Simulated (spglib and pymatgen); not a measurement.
TbAl in Pbcm

Space group Pbcm (No. 57); a = 5.831 Å, b = 11.441 Å, c = 5.621 Å, α = β = γ = 90.00°

```
atom  site  symmetry       x       y       z
----  ----  --------  ------  ------  ------
Tb      4d       ..m  0.1634  0.0142  0.2500
Tb      4d       ..m  0.4037  0.3331  0.2500
Al      4c       2..  0.0677  0.7500  0.0000
Al      4d       ..m  0.6642  0.0992  0.2500
```

**Question.** Expand the sites to the full conventional cell.

**Answer.** 16 atoms, in fractional coordinates:

```
atom       x       y       z
----  ------  ------  ------
Tb    0.1634  0.0142  0.2500
Tb    0.1634  0.4858  0.7500
Tb    0.8366  0.5142  0.2500
Tb    0.8366  0.9858  0.7500
Tb    0.4037  0.1669  0.7500
Tb    0.4037  0.3331  0.2500
Tb    0.5963  0.6669  0.7500
Tb    0.5963  0.8331  0.2500
Al    0.0677  0.7500  0.0000
Al    0.0677  0.7500  0.5000
Al    0.9323  0.2500  0.0000
Al    0.9323  0.2500  0.5000
Al    0.3358  0.5992  0.2500
Al    0.3358  0.9008  0.7500
Al    0.6642  0.0992  0.2500
Al    0.6642  0.4008  0.7500
```

Coordinates from mp-11225 of the Materials Project (computed, not measured). By spglib and pymatgen, symprec 0.01 Å.
